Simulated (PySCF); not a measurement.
Gas-phase reaction: 3 GeHCl₃ ⇌ GeHCl + 2 GeCl₄ + 2 H

Energies from PySCF, thermal terms from the rigid-rotor harmonic-oscillator model, ideal gas at 1 bar. † marks an energy on the PBE0/def2-TZVP geometry and frequencies. MP2 and CCSD(T) freeze the core. Open shells (unrestricted): H (multiplicity 2); the rest are closed-shell singlets. Ge: all electrons, no relativistic terms. GeHCl: computed as isolated molecules; such fragments, hydroxides, amides, oligomers or adducts are transient or little studied in the gas. MP2 isn't extrapolated to the basis-set limit. CCSD(T) isn't extrapolated to the basis-set limit.

| level | ΔH°(298 K), kJ |
|---|---|
| CCSD(T)/def2-SVP† | 550 |
| CCSD(T)/def2-TZVPP† | … |
| MP2/def2-TZVPP† | 560 |
| PBE/def2-TZVP† | 540 |
| PBE0/def2-QZVP† | … |

Task: What belongs in the gaps?

Result: 
- CCSD(T)/def2-TZVPP†, ΔH°(298 K), kJ: 575
- PBE0/def2-QZVP†, ΔH°(298 K), kJ: 560
